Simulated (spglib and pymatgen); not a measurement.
```cif
data_Cd8Se32Yb16
_chemical_formula_sum 'Yb16 Cd8 Se32'
_space_group_name_H-M_alt 'Fd-3m :1'
_space_group_IT_number 227
_space_group_name_Hall 'F 4d 2 3 -1d'
_cell_length_a 11.86967
_cell_length_b 11.86967
_cell_length_c 11.86967
_cell_angle_alpha 90.000
_cell_angle_beta 90.000
_cell_angle_gamma 90.000
loop_
_atom_site_label
_atom_site_type_symbol
_atom_site_symmetry_multiplicity
_atom_site_Wyckoff_symbol
_atom_site_fract_x
_atom_site_fract_y
_atom_site_fract_z
_atom_site_occupancy
Yb1 Yb 16 d 0.62500 0.62500 0.62500 1
Cd1 Cd 8 a 0.00000 0.00000 0.00000 1
Se1 Se 32 e 0.37969 0.37969 0.37969 1
```

Question: Do the factor-group analysis of the Γ-point phonons.

Answer: Point group m-3m, 14 atoms in the primitive cell, 42 modes. Γ = A1g + Eg + T1g + 3T2g + 2A2u + 2Eu + 5T1u + 2T2u. Acoustic: T1u. IR active: 4T1u. Raman active: A1g + Eg + 3T2g. Silent: T1g + 2A2u + 2Eu + 2T2u. (Labels as in phonopy's character tables, standard setting.)

The structure is the DFT-relaxed one (GGA, GGA+U or r2SCAN) of Materials Project entry mp-8268. Worked out with spglib and pymatgen to 0.01 Å.
